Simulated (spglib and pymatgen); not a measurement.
## NdBPt$_{4}$ in P6/mmm

Space group P6/mmm (No. 191); a = b = 5.455 Å, c = 7.686 Å, α = β = 90.00°, γ = 120.00°

```csv
atom,site,symmetry,x,y,z
Nd,1b,6/mmm,0.0000,0.0000,0.5000
Nd,1a,6/mmm,0.0000,0.0000,0.0000
B,2c,-6m2,0.3333,0.6667,0.0000
Pt,2d,-6m2,0.3333,0.6667,0.5000
Pt,6i,2mm,0.5000,0.5000,0.2003
```

### Question
Decompose the zone-centre vibrations into irreducible representations and say which are IR or Raman active.

### Answer
Point group 6/mmm, 12 atoms in the primitive cell, 36 modes. Γ = A1g + 3B1g + B2g + 2E1g + 3E2g + 5A2u + B1u + B2u + 6E1u + E2u. Acoustic: A2u + E1u. IR active: 4A2u + 5E1u. Raman active: A1g + 2E1g + 3E2g. Silent: 3B1g + B2g + B1u + B2u + E2u. (Labels as in phonopy's character tables, standard setting.)

Coordinates from mp-1209829 of the Materials Project (computed, not measured). (spglib and pymatgen; tolerance 0.01 Å.)
